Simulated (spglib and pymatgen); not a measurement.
An unreduced description of a crystal follows.

```cif
data_B20Ni2Y4
_chemical_formula_sum 'B20 Ni2 Y4'
_space_group_name_H-M_alt 'P 1'
_space_group_IT_number 1
_cell_length_a 11.05920
_cell_length_b 5.53692
_cell_length_c 13.04282
_cell_angle_alpha 115.120
_cell_angle_beta 147.986
_cell_angle_gamma 90.000
loop_
_space_group_symop_operation_xyz
  'x, y, z'
loop_
_atom_site_label
_atom_site_type_symbol
_atom_site_fract_x
_atom_site_fract_y
_atom_site_fract_z
_atom_site_occupancy
B1 B 0.58188 0.70423 0.49247 1
B2 B 0.12535 0.97596 0.19116 1
B3 B 0.85210 0.12996 0.19116 1
B4 B 0.62535 0.72920 0.19116 1
B5 B 0.85322 0.20423 0.49247 1
B6 B 0.97926 0.10161 0.88985 1
B7 B 0.20713 0.22920 0.19116 1
B8 B 0.08188 0.60355 0.49247 1
B9 B 0.46763 0.76351 0.19116 1
B10 B 0.70713 0.47596 0.19116 1
B11 B 0.86485 0.44165 0.19116 1
B12 B 0.96763 0.94165 0.19116 1
B13 B 0.35322 0.10355 0.49247 1
B14 B 0.75060 0.50093 0.88985 1
B15 B 0.48038 0.07520 0.19116 1
B16 B 0.25060 0.60161 0.88985 1
B17 B 0.98038 0.62996 0.19116 1
B18 B 0.35210 0.57520 0.19116 1
B19 B 0.36485 0.26351 0.19116 1
B20 B 0.47926 0.00093 0.88985 1
Ni1 Ni 0.16624 0.60258 0.19116 1
Ni2 Ni 0.66624 0.10258 0.19116 1
Y1 Y 0.52889 0.78775 0.69116 1
Y2 Y 0.30359 0.28775 0.69116 1
Y3 Y 0.02889 0.91741 0.69116 1
Y4 Y 0.80359 0.41741 0.69116 1
```

Task: Determine the space group and list the independent atoms.

Result: Orthorhombic, point group mmm, Pearson symbol oP26; the primitive cell holds 26 atoms. Sites, in one of the equivalent choices of origin:

Space group Pbam (No. 55); a = 5.537 Å, b = 11.059 Å, c = 4.141 Å, α = 90.00°, β = 90.00°, γ = 90.00°

```tsv
atom	site	symmetry	x	y	z
Y	4h	..m	0.1852	0.3626	0.5000
Ni	2a	..2/m	0.0000	0.0000	0.0000
B	4g	..m	0.3734	0.0409	0.0000
B	4g	..m	0.3391	0.1986	0.0000
B	4g	..m	0.0274	0.1859	0.0000
B	8i	1	0.1997	0.1143	0.3013
```

Coordinates from mp-1207701 of the Materials Project (computed, not measured). (spglib and pymatgen; tolerance 0.01 Å.)
